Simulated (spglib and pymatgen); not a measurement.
**Cs2HgBr4 in P2₁/c**

Space group P2₁/c (No. 14); a = 10.923 Å, b = 7.942 Å, c = 16.670 Å, α = γ = 90.00°, β = 118.90°

| atom | site | symmetry | x | y | z |
|---|---|---|---|---|---|
| Cs | 4e | 1 | 0.5626 | 0.2545 | 0.4019 |
| Cs | 4e | 1 | 0.0642 | 0.2463 | 0.1593 |
| Hg | 4e | 1 | 0.1946 | 0.2432 | 0.4544 |
| Br | 4e | 1 | 0.7507 | 0.0061 | 0.1244 |
| Br | 4e | 1 | 0.7457 | 0.4846 | 0.1235 |
| Br | 4e | 1 | 0.3798 | 0.2493 | 0.1336 |
| Br | 4e | 1 | 0.0747 | 0.7416 | 0.0908 |

**Question.** Generate every atomic position in the conventional cell.

**Answer.** 28 atoms, in fractional coordinates:

| atom | x | y | z |
|---|---|---|---|
| Cs | 0.4374 | 0.7455 | 0.5981 |
| Cs | 0.4374 | 0.7545 | 0.0981 |
| Cs | 0.5626 | 0.2455 | 0.9019 |
| Cs | 0.5626 | 0.2545 | 0.4019 |
| Cs | 0.0642 | 0.2463 | 0.1593 |
| Cs | 0.0642 | 0.2537 | 0.6593 |
| Cs | 0.9358 | 0.7463 | 0.3407 |
| Cs | 0.9358 | 0.7537 | 0.8407 |
| Hg | 0.1946 | 0.2432 | 0.4544 |
| Hg | 0.1946 | 0.2568 | 0.9544 |
| Hg | 0.8054 | 0.7432 | 0.0456 |
| Hg | 0.8054 | 0.7568 | 0.5456 |
| Br | 0.2493 | 0.5061 | 0.3756 |
| Br | 0.2493 | 0.9939 | 0.8756 |
| Br | 0.7507 | 0.0061 | 0.1244 |
| Br | 0.7507 | 0.4939 | 0.6244 |
| Br | 0.2543 | 0.5154 | 0.8765 |
| Br | 0.2543 | 0.9846 | 0.3765 |
| Br | 0.7457 | 0.0154 | 0.6235 |
| Br | 0.7457 | 0.4846 | 0.1235 |
| Br | 0.3798 | 0.2493 | 0.1336 |
| Br | 0.3798 | 0.2507 | 0.6336 |
| Br | 0.6202 | 0.7493 | 0.3664 |
| Br | 0.6202 | 0.7507 | 0.8664 |
| Br | 0.0747 | 0.7416 | 0.0908 |
| Br | 0.0747 | 0.7584 | 0.5908 |
| Br | 0.9253 | 0.2416 | 0.4092 |
| Br | 0.9253 | 0.2584 | 0.9092 |

The structure is the DFT-relaxed one (GGA, GGA+U or r2SCAN) of Materials Project entry mp-1183950. By spglib and pymatgen, symprec 0.01 Å.
